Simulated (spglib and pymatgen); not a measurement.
Space group P6₃/mmc (No. 194); a = 7.294 Å, b = 7.294 Å, c = 5.837 Å, α = 90.00°, β = 90.00°, γ = 120.00°

```json
[
 {"atom": "Tb", "site": "6h", "symmetry": "mm2", "x": "0.1657", "y": "0.3315", "z": "0.2500"},
 {"atom": "Sm", "site": "2d", "symmetry": "-6m2", "x": "0.6667", "y": "0.3333", "z": "0.2500"}
]
```

All Sm atoms are moved by 0.15 Å along [001], the rest is kept.

Task: Which space group has the crystal after this change?

Result: Hexagonal, point group 6mm (order 12, from 24), Pearson symbol hP8. (No energy is implied.) Sites in one of the equivalent settings:

Space group P6₃mc (No. 186); a = b = 7.2935 Å, c = 5.8368 Å, α = β = 90.00°, γ = 120.00°

```csv
atom,site,symmetry,x,y,z
Tb,6c,.m.,0.1657,0.3315,0.2500
Sm,2b,3m.,0.6667,0.3333,0.2757
```

Coordinates from mp-1187319 of the Materials Project (computed, not measured). By spglib and pymatgen, symprec 0.01 Å.
